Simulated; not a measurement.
Species: C$_{2}$H$_{3}$O$_{2}$ (charge +1, singlet). It need not be the lowest isomer of its formula. 
Geometry from a B3LYP-D3(BJ)/def2-TZVP optimisation:
```xyz
7

C     -0.0571     0.6811     0.0095
C     -0.0452    -0.8384    -0.0184
O      0.9631     1.3999     0.0827
H     -1.0117     1.2091    -0.0364
O     -1.1052    -1.3812    -0.0906
H      0.9337    -1.3460     0.0293
H      1.8287     0.9312     0.1244
```
Charge +1, spin multiplicity 1.

Basis-set convergence of Hartree-Fock and MP2 correlation energies (hartree) with the program. Cores are frozen in the correlated levels unless marked. Spin-orbit coupling is left out. Non-relativistic.

The Hartree-Fock reference is unstable (checked in the largest basis), which strains HF and MP2. 

```
basis    functions       E(HF)  E(corr, MP2)
-------  ---------  ----------  ------------
cc-pVDZ          -  -226.88954      -0.60819
cc-pVTZ        162  (withheld)    (withheld)
```

Fill in the missing entries.


- cc-pVTZ, E(HF): -226.95657
- cc-pVTZ, E(corr, MP2): -0.75562
